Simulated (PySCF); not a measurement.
HNa, triplet, at the geometry of the source list (a higher spin typed on purpose: for a closed-shell molecule this is an excited state) (in this run its highest filled SCF level lies above zero, so its values depend strongly on the basis, on diffuse functions most of all), atoms displaced at random by about 0.08 Å a coordinate; TPSS/STO-3G, gradient by finite differences run with PySCF.

Here is a job for PySCF.
```python
from pyscf import gto, scf, dft

mol = gto.Mole()
mol.atom = '''
    Na    0.40346066    0.03013817   -0.70260420
    H    -0.47993880   -0.09084122    0.75589985
'''
mol.basis = 'sto-3g'
mol.spin = 2
mol.verbose = 3
mol.build()

mf = dft.UKS(mol)
mf.xc = 'tpss'
mf.conv_tol = 1e-11
mf.kernel()
scan, done = mf.as_scanner(), []
scan.scf_summary = {}
def energy(d):
    c = mol.atom_coords()
    c[1, 2] += d
    e = scan(mol.set_geom_(c, unit='Bohr', inplace=False))
    done.append(scan.converged)
    return e
h = 1e-4
fd = (energy(h) - energy(-h)) / (2 * h)
print('dE/dx =', fd)
```

The log (banner, timings and long lists left out):

```
converged SCF energy = -160.492215477173  <S^2> = 2.0002436  2S+1 = 3.0001624

WARN: Mole.unit (angstrom) is changed to Bohr

converged SCF energy = -160.492221204502  <S^2> = 2.0002436  2S+1 = 3.0001624

WARN: Mole.unit (angstrom) is changed to Bohr

converged SCF energy = -160.492209749374  <S^2> = 2.0002436  2S+1 = 3.0001624
dE/dx = -0.05727563817004011
```
